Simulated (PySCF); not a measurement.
Gas-phase reaction: vinylsilane + 2 CCl₃ + 2 (CH₃)₃SiH ⇌ 3 (CH₃)₂SiCl₂ + C₄H₈ (cis-2-butene)

Method: PySCF energies (xtb for GFN2) plus ideal-gas RRHO corrections (1 bar). † marks an energy on the PBE0/def2-TZVP geometry and frequencies; other levels use their own. 6-31G* has spherical d functions here. Open shells (unrestricted): CCl₃ (multiplicity 2); the rest are closed-shell singlets. GFN2 has no spin-polarisation term.

PBE0/def2-SVP† gives ΔH°(298 K) = -1309 kJ.

What do HF/def2-TZVP†, GFN2-xTB, HF/6-31G* give?

HF/def2-TZVP†: -1271 kJ; GFN2-xTB: -1077 kJ; HF/6-31G*: -1265 kJ. For scale, ΔH°(298 K) is -1309 kJ at this level, -1338 kJ at ωB97M-V/def2-TZVP†, and runs from -1383 to -1077 kJ over the 18 levels computed.
